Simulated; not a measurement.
# Ag/LiH/TiAl: conductance against the thickness of the layer, part 3 of 6

Aim: the conductance of Ag/LiH/TiAl junctions as the barrier thickens. The lower electrode is Ag fcc(001), the upper one TiAl L1_0(001); the barrier is LiH rock salt(001) (non-polar). In the first transport cell, after relaxation, the nearest pair of electrode and barrier is Ag–Li at 3.12 Å, along the normal, at the lower face and Ti–H at 1.97 Å, along the normal, at the upper one. All share a net of side 2.934 Å, which strains the lower electrode by +0.0 %, the upper one by +4.0 % and the barrier by +3.5 %, against typed lattice constants near PBE's. The first steps treat the bulk electrodes alone.

PBE DFT, plane waves, PAW files (the session's first sound run).

So far. Step 4 (Relaxing the interfaces): The largest force component on a free atom ends at 0.016 eV/Å. At one or more of this run's solves the program warned of density in the dipole ramp over its bound, where dipole, forces and levels can be off.

## Step 5: Transmission over a wide range of energy

This step: PBE DFT, plane waves, PAW files; ballistic transmission by layer matching between semi-infinite leads.

System of this step: Ag/LiH/TiAl. The cell holds 31 atoms: 8 Ag, 4 H, 4 Li, 8 Ti and 7 Al. Its edges and angles: a = 2.934 Å, b = 2.934 Å, c = 66.939 Å, α = 90.0°, β = 90.0°, γ = 90.0°. Regions: left electrode, 8 atoms (8 Ag); barrier, 8 atoms (4 H and 4 Li); right electrode, 15 atoms (8 Ti and 7 Al). Vacuum lies along c.

The relaxed core is set between ideal electrode layers (this cell holds 4 atomic planes between the electrodes; where that differs from the relaxed slab, whole periods were copied in or cut out without a new relaxation), which the solver continues as semi-infinite leads. A wide energy window on a coarse mesh (12×12) shows where the Fermi level lies against the barrier's bands; the projected density of states shows how far the metals' states reach in.

Input file input.yaml:

```yaml
crystal:
  lattice:
    - [2.934, 0.0, 0.0]
    - [0.0, 2.934, 0.0]
    - [0.0, 0.0, 66.9393789085]
  atoms:
    - { symbol: Ag, position: [0.5, 0.5, 0.1045722281] }
    - { symbol: Ag, position: [0.0, 0.0, 0.1354311331] }
    - { symbol: Ag, position: [0.5, 0.5, 0.1662900381] }
    - { symbol: Ag, position: [0.0, 0.0, 0.1971489431] }
    - { symbol: Ag, position: [0.5, 0.5, 0.2280078481] }
    - { symbol: Ag, position: [0.0, 0.0, 0.2588667531] }
    - { symbol: Ag, position: [0.5, 0.5, 0.2897256581] }
    - { symbol: Ag, position: [0.0, 0.0, 0.320121323] }
    - { symbol: H, position: [0.5, 0.5, 0.3688564265] }
    - { symbol: Li, position: [0.0, 0.0, 0.3667307784] }
    - { symbol: H, position: [0.0, 0.0, 0.3986155014] }
    - { symbol: Li, position: [0.5, 0.5, 0.3966568846] }
    - { symbol: H, position: [0.5, 0.5, 0.4286697418] }
    - { symbol: Li, position: [0.0, 0.0, 0.4265978141] }
    - { symbol: H, position: [0.0, 0.0, 0.4597579452] }
    - { symbol: Li, position: [0.5, 0.5, 0.4567691517] }
    - { symbol: Ti, position: [0.0, 0.0, 0.489206744] }
    - { symbol: Al, position: [0.5, 0.5, 0.5171070339] }
    - { symbol: Ti, position: [0.0, 0.0, 0.5462086291] }
    - { symbol: Al, position: [0.5, 0.5, 0.5753102244] }
    - { symbol: Ti, position: [0.0, 0.0, 0.6044118196] }
    - { symbol: Al, position: [0.5, 0.5, 0.6335134148] }
    - { symbol: Ti, position: [0.0, 0.0, 0.6626150101] }
    - { symbol: Al, position: [0.5, 0.5, 0.6917166053] }
    - { symbol: Ti, position: [0.0, 0.0, 0.7208182005] }
    - { symbol: Al, position: [0.5, 0.5, 0.7499197957] }
    - { symbol: Ti, position: [0.0, 0.0, 0.779021391] }
    - { symbol: Al, position: [0.5, 0.5, 0.8081229862] }
    - { symbol: Ti, position: [0.0, 0.0, 0.8372245814] }
    - { symbol: Al, position: [0.5, 0.5, 0.8663261767] }
    - { symbol: Ti, position: [0.0, 0.0, 0.8954277719] }
kpoints:
  mp_grid: { grid: [10, 10, 1] }
scf:
  occupations: { method: fermi_dirac, width: 0.1 }
  max_iter: 150
hamiltonian:
  xc: pbe
output:
  transmission:
    kmesh: [12, 12]
    e_range: [-2, 3]
    de: 0.1
    leads: [[3, 4], [23, 25]]
  dos: { projected: true, e_range: [-6, 5], de: 0.05 }
  write_potential: true
  write_density: true
  volumetric_format: npy
  elf: true
```

Started as:

```console
$ dft run input.yaml --threads 4 --pin off --max-ram 12288MiB --backend cpu --events-out ev --progress --plain --runs-dir out
```

Numbers of over 12 decimals in the logs are rounded to 6 here.

The log of the run:

```text
[...]
Crystal: 31 atoms, lattice volume = 576.238 Å³
Basis set: ecut = 420 eV, 11051 PW (Γ)
Bands: 174, of which v1, the nominal top of the filled ones, is band 143 counted from 1 (142 counted from 0)
Symmetry: 8 space group operations
[...]
k-points: 21 of 100
[...]
SCF iter   1: F=—  HF=-85372.928263 eV  |F-HF|=—  |Δ(HF+E_count)|=         —  Δρ=7.29e-3  dr2=2.27e1  ethr=1.77e-3  ⟨swp⟩=8.0  Hψ=14756  notcnv=0  defer=1
[...]
SCF iter  11: F=-85372.846398 eV  HF=-85372.846398 eV  |F-HF|=2.94e-9  |Δ(HF+E_count)|=   2.47e-8  Δρ=8.25e-7  dr2=1.06e-8  ethr=3.51e-11  ⟨swp⟩=10.0  Hψ=9475  notcnv=0
SCF 1 converged in 11 iterations: F = -85372.846398 eV  dr2 = 1.06e-8
[...]
transmission: 140 of 1400 steps passed
transmission: 282 of 1400 steps passed
[...]
transmission: 1400 of 1400 steps passed
WARN: The output density's exchange-correlation potential varies sharply where the density is thin. Do not read a vacuum level from v_tot or v_xc, or from such a field of the output density. On a cell that repeats whose density bears no net charge and no dipole along the vacuum's axis use v_es (v_loc + v_h of the components); under efield.dipole_correction with no amplitude use v_es + v_field, which holds any externa [...]
SCF converged after 11 iterations
Free energy (F): -85372.846398 eV
[...]
Internal energy: -85372.174331 eV  (E = F + TS)
E sigma→0 (E₀):  -85372.510365 eV
Entropy (-TS):   -0.672067 eV (-21.680 meV/atom)
Fermi energy:    8.286113 eV
[...]
--- Band table (eV; the first three rows and the last of 21) ---
  k-point 0: bands = [... 139 lower, 7.6531, 7.6709, 7.7127, 8.3039, 8.7443, 8.8597, 8.8671, 9.0055, ... 27 higher]
  k-point 1: bands = [... 139 lower, 7.7344, 7.7557, 8.0484, 8.2897, 8.4401, 8.5760, 8.7343, 8.8916, ... 27 higher]
  k-point 2: bands = [... 139 lower, 7.8937, 7.9279, 7.9517, 8.0831, 8.1638, 8.2285, 8.3273, 8.3884, ... 27 higher]
  k-point 20: bands = [... 139 lower, 8.3974, 8.3974, 8.4693, 8.8362, 8.8362, 8.9158, 9.2935, 9.2935, ... 27 higher]
--- Transmission ---
  basis      : 69 plane waves across, 50 finite elements along
  points     : 28, standing for a mesh of 12 x 12
  energies   : 51 from -2.000000 to 3.000000 eV about the Fermi level, 0.100000 eV apart; the leads are filled to 0.000000 eV, and channels, transmission and decay are at 0.000000 eV
  crystal 0  : Ag1, at the sites [3, 4], period 2.0657 Å, over 14.46 Å; its Hamiltonian steps by up to 8.2 meV
    offset         : up to 0.0000 Å between an atom of the period and one for which it stands
    channels       : 9.236111e-1 a spin
    conductance    : none, the energies end too early or step too widely for 300 K: set another output.transmission.e_range or a lower de, or, where they end at an eighth of basis.ecutwfc, a higher one
    slowest decay  : 0.0977 /Å at (0.4167, 0.4167)
  crystal 1  : Al1Ti1, at the sites [23, 25], period 3.8961 Å, over 27.27 Å; its Hamiltonian steps by up to 4.0 meV
[...]
channels       : 7.152778e-1 a spin
[...]
slowest decay  : 0.0656 /Å at (0.2500, 0.0833)
  junction   : crystal 0 to crystal 1, 13.53 to 46.03 Å
    transmission   : 3.164549e-4 a spin
[...]
```

Wall time 2.5 min (4 threads of Arm Neoverse V2, shared host); peak memory 3.6 GiB.

Numbers from this step:

```
free energy                                         : -85372.8464 eV
Fermi energy                                        : 8.286 eV
level to which the leads are filled                 : 0 eV from the Fermi level
transmission at the Fermi level (a spin, zone mean) : 3.16e-4
channels of the lower lead                          : 0.9236
channels of the upper lead                          : 0.7153
potential step in the lower lead                    : 8.2 meV
potential step in the upper lead                    : 4 meV
```

One spin. Transmission, zone mean against energy, zero at the Fermi level:

```
energy (eV)  transmission, zone mean
      -2.00                  0.00971
      -1.90                  0.00815
      -1.70                  0.00619
      -1.60                  0.00519
      -1.50                  0.00351
      -1.30                  0.00158
      -1.20                   4.5e-4
      -1.10                  0.00134
      -0.90                   4.2e-4
      -0.80                   5.5e-4
      -0.60                   2.7e-4
      -0.50                   2.5e-4
      -0.40                   2.1e-4
      -0.20                   3.5e-4
      -0.10                   3.8e-4
       0.00                   3.2e-4
       0.20                   8.2e-4
       0.30                   9.1e-4
       0.40                  0.00180
       0.60                  0.00187
       0.70                  0.00256
       0.80                  0.00361
       1.00                  0.00906
       1.10                   0.0154
       1.20                   0.0150
       1.40                   0.0412
       1.50                   0.0630
       1.60                   0.0670
       1.80                   0.0944
       1.90                    0.106
       2.10                   0.0976
       2.20                    0.122
       2.30                   0.0653
       2.50                   0.0987
       2.60                   0.0960
       2.70                    0.103
       2.80                    0.132
       2.90                    0.112
       3.00                    0.117
```

One spin. Table of open channels, zone mean by energy, zero at the Fermi level:

```
energy (eV)  lower lead  upper lead
      -2.00       0.562       0.910
      -1.80       0.646       0.938
      -1.70       0.701       0.854
      -1.50       0.701        1.01
      -1.30       0.757       0.875
      -1.10       0.757        0.75
      -1.00       0.757       0.583
      -0.80       0.812       0.688
      -0.60       0.812       0.632
      -0.40       0.896       0.576
      -0.30       0.896       0.660
      -0.10       0.924       0.743
       0.00       0.924       0.715
       0.10       0.924       0.799
       0.20       0.951       0.910
       0.40       0.951       0.771
       0.60       0.951       0.722
       0.80        1.01       0.917
       0.90        1.01        1.11
       1.10       0.979        1.33
       1.30       0.979        1.67
       1.40       0.924        1.72
       1.60       0.979        1.46
       1.80       0.986        1.53
       2.00       0.875        1.36
       2.10       0.903        1.31
       2.30       0.875       0.924
       2.50       0.903        1.09
       2.70       0.903        1.01
       2.80       0.903        1.01
       3.00       0.764        1.10
```

Transmission over k1 and k2. At 0.0000 eV from the Fermi level; zeros and values more than six decades under the largest are shown at that floor.

log10 of the mean of each cell; the least values stand at a floor. Values, 12 rows by 12 columns:
```
-8.5 -8.5 -5.6 -5.3 -5.1 -8.5 -8.5 -8.5 -5.1 -5.3 -5.6 -8.5
-8.5 -5.6 -4.0 -4.8 -6.1 -8.5 -8.5 -8.5 -6.1 -4.8 -4.0 -5.6
-8.5 -5.3 -4.8 -2.7 -2.5 -8.5 -8.5 -8.5 -2.5 -2.7 -4.8 -5.3
-8.5 -5.1 -6.1 -2.5 -2.9 -3.2 -3.6 -3.2 -2.9 -2.5 -6.1 -5.1
-8.5 -8.5 -8.5 -8.5 -3.2 -8.5 -8.5 -8.5 -3.2 -8.5 -8.5 -8.5
-8.5 -8.5 -8.5 -8.5 -3.6 -8.5 -8.5 -8.5 -3.6 -8.5 -8.5 -8.5
-8.5 -8.5 -8.5 -8.5 -3.2 -8.5 -8.5 -8.5 -3.2 -8.5 -8.5 -8.5
-8.5 -5.1 -6.1 -2.5 -2.9 -3.2 -3.6 -3.2 -2.9 -2.5 -6.1 -5.1
-8.5 -5.3 -4.8 -2.7 -2.5 -8.5 -8.5 -8.5 -2.5 -2.7 -4.8 -5.3
-8.5 -5.6 -4.0 -4.8 -6.1 -8.5 -8.5 -8.5 -6.1 -4.8 -4.0 -5.6
-8.5 -8.5 -5.6 -5.3 -5.1 -8.5 -8.5 -8.5 -5.1 -5.3 -5.6 -8.5
-8.5 -8.5 -8.5 -8.5 -8.5 -8.5 -8.5 -8.5 -8.5 -8.5 -8.5 -8.5
```
Columns: k1 (b1) from -0.5 to 0.417; rows upwards: k2 (b2) from -0.5 to 0.417.

Open channels of the lower lead over k1 and k2. At 0.0000 eV from the Fermi level.

Values, 12 rows by 12 columns:
```
0.00 0.00 1.00 1.00 1.00 1.00 1.00 1.00 1.00 1.00 1.00 0.00
0.00 1.00 1.00 1.00 1.00 1.00 1.00 1.00 1.00 1.00 1.00 1.00
0.00 1.00 1.00 1.00 1.00 1.00 1.00 1.00 1.00 1.00 1.00 1.00
2.00 1.00 1.00 1.00 1.00 1.00 1.00 1.00 1.00 1.00 1.00 1.00
2.00 1.00 1.00 1.00 1.00 1.00 1.00 1.00 1.00 1.00 1.00 1.00
0.00 1.00 1.00 1.00 1.00 1.00 1.00 1.00 1.00 1.00 1.00 1.00
2.00 1.00 1.00 1.00 1.00 1.00 1.00 1.00 1.00 1.00 1.00 1.00
2.00 1.00 1.00 1.00 1.00 1.00 1.00 1.00 1.00 1.00 1.00 1.00
0.00 1.00 1.00 1.00 1.00 1.00 1.00 1.00 1.00 1.00 1.00 1.00
0.00 1.00 1.00 1.00 1.00 1.00 1.00 1.00 1.00 1.00 1.00 1.00
0.00 0.00 1.00 1.00 1.00 1.00 1.00 1.00 1.00 1.00 1.00 0.00
0.00 0.00 0.00 0.00 2.00 2.00 0.00 2.00 2.00 0.00 0.00 0.00
```
Columns: k1 (b1) from -0.5 to 0.417; rows upwards: k2 (b2) from -0.5 to 0.417.

Open channels of the upper lead over k1 and k2. At 0.0000 eV from the Fermi level.

Values, 12 rows by 12 columns:
```
2.00 1.00 1.00 1.00 2.00 0.00 0.00 0.00 2.00 1.00 1.00 1.00
1.00 1.00 1.00 1.00 1.00 0.00 0.00 0.00 1.00 1.00 1.00 1.00
0.00 1.00 1.00 1.00 1.00 0.00 0.00 0.00 1.00 1.00 1.00 1.00
1.00 2.00 1.00 1.00 1.00 1.00 1.00 1.00 1.00 1.00 1.00 2.00
0.00 0.00 0.00 0.00 1.00 0.00 0.00 0.00 1.00 0.00 0.00 0.00
0.00 0.00 0.00 0.00 1.00 0.00 0.00 0.00 1.00 0.00 0.00 0.00
0.00 0.00 0.00 0.00 1.00 0.00 0.00 0.00 1.00 0.00 0.00 0.00
1.00 2.00 1.00 1.00 1.00 1.00 1.00 1.00 1.00 1.00 1.00 2.00
0.00 1.00 1.00 1.00 1.00 0.00 0.00 0.00 1.00 1.00 1.00 1.00
1.00 1.00 1.00 1.00 1.00 0.00 0.00 0.00 1.00 1.00 1.00 1.00
2.00 1.00 1.00 1.00 2.00 0.00 0.00 0.00 2.00 1.00 1.00 1.00
3.00 2.00 1.00 0.00 1.00 0.00 0.00 0.00 1.00 0.00 1.00 2.00
```
Columns: k1 (b1) from -0.5 to 0.417; rows upwards: k2 (b2) from -0.5 to 0.417.

Projected DOS an atom over height of the atomic layer and energy from the Fermi level. Layers: Ag Ag Ag Ag Ag Ag Ag Ag LiH LiH LiH LiH Ti Al Ti Al Ti Al Ti Al Ti Al Ti Al Ti Al Ti; projections on atoms miss part of the total, and the computed bands can run out at the top of the range; a column is the mean of 2 neighbouring layers, the last of those left over.

Values in states/eV, 22 rows by 14 columns, each cell a mean:
```
0.18 0.16 0.15 0.19 0.07 0.07 1.53 1.13 1.16 1.17 1.18 1.19 1.22 2.40
0.13 0.15 0.16 0.12 0.03 0.07 2.04 1.89 1.92 1.90 1.91 1.89 1.83 4.17
0.19 0.15 0.15 0.17 0.02 0.03 1.18 1.37 1.30 1.33 1.30 1.28 1.33 3.22
0.23 0.15 0.16 0.19 0.03 0.02 0.77 0.80 0.86 0.83 0.84 0.90 0.88 1.90
0.19 0.15 0.14 0.18 0.01 0.02 0.83 0.61 0.57 0.59 0.61 0.58 0.56 1.35
0.25 0.20 0.20 0.25 0.01 0.02 1.09 1.01 0.97 0.95 0.95 0.98 0.98 3.28
0.26 0.26 0.25 0.25 0.01 0.02 0.86 1.05 1.06 1.05 1.05 1.04 1.09 2.04
0.20 0.20 0.22 0.21 0.01 0.03 0.95 0.68 0.71 0.74 0.72 0.71 0.71 2.24
0.21 0.17 0.17 0.21 0.01 0.04 0.71 0.62 0.69 0.70 0.70 0.68 0.54 0.72
0.26 0.22 0.22 0.25 0.03 0.02 0.91 0.88 0.80 0.77 0.77 0.83 0.92 0.98
0.22 0.24 0.24 0.22 0.09 0.02 0.87 0.79 0.75 0.76 0.76 0.73 0.80 0.82
0.26 0.28 0.29 0.27 0.09 0.02 0.65 0.76 0.74 0.75 0.74 0.76 0.73 0.51
0.32 0.31 0.28 0.25 0.28 0.06 0.52 0.58 0.60 0.59 0.61 0.60 0.58 0.35
2.13 2.51 2.45 1.72 0.33 0.13 0.45 0.47 0.49 0.49 0.49 0.50 0.52 0.31
4.19 3.16 3.25 3.78 0.39 0.16 0.30 0.32 0.31 0.32 0.31 0.32 0.32 0.20
3.76 3.23 3.15 3.76 0.27 0.20 0.24 0.25 0.26 0.24 0.25 0.25 0.28 0.14
3.43 3.00 3.06 3.45 0.21 0.24 0.24 0.26 0.24 0.27 0.26 0.24 0.27 0.12
3.75 3.83 3.76 3.96 0.24 0.32 0.24 0.26 0.29 0.27 0.26 0.28 0.28 0.11
2.64 2.91 2.98 2.67 0.19 0.32 0.32 0.30 0.32 0.33 0.34 0.33 0.29 0.09
2.92 2.40 2.44 2.77 0.14 0.24 0.31 0.26 0.23 0.22 0.22 0.22 0.22 0.06
2.86 2.96 2.86 3.20 0.11 0.21 0.28 0.24 0.25 0.25 0.25 0.24 0.27 0.07
1.43 2.79 2.82 1.83 0.13 0.19 0.28 0.26 0.26 0.26 0.25 0.26 0.24 0.07
```
Columns: height of the atomic layer (Å) from 8.03 to 59.9 (not evenly spaced); rows upwards: energy from the Fermi level (eV) from -6 to 2.15.

ELF in the ca plane at fractional y = 0.000, with atoms of Ag and Li and H and Ti within 0.2 Å of it. It is the smooth field of the valence electrons, not physical close to the nuclei.

Ten even steps from '0' (0.16 × 1e-1) to '9' (9.98 × 1e-1), each cell a mean:
```
11113576421111125775321006960399998149702899
11112454311111123443211000100269997101001589
11111222111111111222110000000025652000000145
11111111111111111111110000110001110000100011
11111111111111111111110000000012331000000123
11111233211111112332111000000148985100001378
11113565421111124664211003630289998126301799
11113687521111135775321018980399998169912899
```
Columns run along c (16.0 Å, from fractional 0.22 to 0.46 of the cell), rows up along a (2.9 Å). Atoms in or near the plane, at fractional coordinates: Ag at (0.26, 0.00), Ag at (0.32, 0.00), Li at (0.37, 0.00), H at (0.40, 0.00), Li at (0.43, 0.00), H at (0.46, 0.00).

Electrostatic potential energy in the ca plane at fractional y = 0.000, with atoms of Ag and Li and H and Ti within 0.2 Å of it. With pseudopotentials it is smooth inside the atoms' cores, unlike the true potential.

Values in eV, 5 rows by 16 columns, each cell a mean:
```
 11  -3 -27   1  11   1 -27  -3   8 -12   4   1   6 -12   3   2
 10   8  -2   9  10   9  -2   8  10   7   9  10  10   7   8  10
  9  10   8  10   9  10   8  11  11  10  10  10  10   9   9   9
 10   5 -11   7  10   6 -11   5  10   3   8  10   9   3   7   9
 11  -5 -30  -1  11  -1 -30  -5   8 -19   2  -7   4 -19   0  -5
```
Columns run along c (16.0 Å, from fractional 0.22 to 0.46 of the cell; values clipped at the 3rd and 97th percentile), rows up along a (2.9 Å). Atoms in or near the plane, at fractional coordinates: Ag at (0.26, 0.00), Ag at (0.32, 0.00), Li at (0.37, 0.00), H at (0.40, 0.00), Li at (0.43, 0.00), H at (0.46, 0.00).

Valence density in the ca plane at fractional y = 0.000, with atoms of Ag and Li and H and Ti within 0.2 Å of it. It is the smooth field of the valence electrons, not physical close to the nuclei.

Values in units of 1e0 e/Å³, 5 rows by 16 columns, each cell a mean:
```
0.2 0.5 0.8 1.3 0.2 0.6 1.6 5.1 0.2 0.1 2.7 4.0 0.2 0.2 3.4 3.3
0.1 0.1 0.1 0.1 0.1 0.1 0.2 0.5 0.2 0.2 0.3 0.4 0.2 0.2 0.4 0.4
0.1 0.1 0.0 0.1 0.0 0.1 0.1 0.2 0.2 0.2 0.2 0.2 0.2 0.2 0.2 0.2
0.1 0.2 0.1 0.1 0.1 0.2 0.4 1.3 0.2 0.2 0.7 1.0 0.2 0.2 0.9 0.9
0.3 0.8 1.4 2.4 0.2 0.8 2.2 6.8 0.3 0.1 3.7 5.4 0.2 0.2 4.6 4.5
```
Columns run along c (16.0 Å, from fractional 0.38 to 0.62 of the cell), rows up along a (2.9 Å). Atoms in or near the plane, at fractional coordinates: H at (0.40, 0.00), Li at (0.43, 0.00), H at (0.46, 0.00), Ti at (0.49, 0.00), Ti at (0.55, 0.00), Ti at (0.60, 0.00).

At the Fermi level the transmission is 3.2e-4, as a zone mean for one spin on this coarse mesh. At the Fermi level the layers of this cell's barrier hold from 0.0037 to 0.053 states an eV and atom. In the worse lead the potential repeats within 8.2 meV, which the program lets pass.

(Continued in part 4 of 6.)

[Logs are printed without paths, hosts, clocks, repeated set-up lines and the standing remarks that a program may print on its own settings, such as how far it seeks lower states.]

[Hosts, paths, dates, database ids (printed as entryN), source tags and the programs' standing remarks are cut or masked in the printed files.]
